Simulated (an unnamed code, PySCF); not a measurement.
WOCl₂, SMILES [O]=[W]([Cl])[Cl] (connectivity only; charge and spin as stated), neutral, multiplicity 3. Atoms are numbered in the order given.

```xyz
4

W      0.0120    -0.1804     0.0000
O      0.0231    -1.8698     0.0000
Cl     0.0045     0.9501    -2.0072
Cl     0.0045     0.9501     2.0072
```
Charge 0, spin multiplicity 3.

The structure is a stationary point at B3LYP-D3(BJ)/def2-SVP. The multiplicity is an assumed one; other spin states were not compared. The def2 effective core potentials stand for the cores of W; spin–orbit coupling is left out.

Two levels are set side by side: PBE-D3(BJ)/def2-SVP (unnamed code) and B3LYP-D3(BJ)/def2-SVP (unnamed code). Each level has its own optimised geometry; the coordinates shown are those of the second. Frequencies come from the Hessian of PySCF at each geometry. Differences are taken from unrounded values.

```
quantity                            B3LYP-D3(BJ)  PBE-D3(BJ)  PBE-D3(BJ) minus B3LYP-D3(BJ)
----------------------------------  ------------  ----------  -----------------------------
mean bond length (Å)                       2.099       2.099                          0.000
bond W1–O2 (Å)                             1.690       1.698                          0.009
bond W1–Cl3 (Å)                            2.304       2.299                         -0.005
bond W1–Cl4 (Å)                            2.304       2.299                         -0.005
highest harmonic wavenumber (cm⁻¹)          1041        1009                            -32
mean harmonic wavenumber (cm⁻¹)              370         361                             -9
zero-point energy (kcal/mol)                3.17        3.09                          -0.08
```
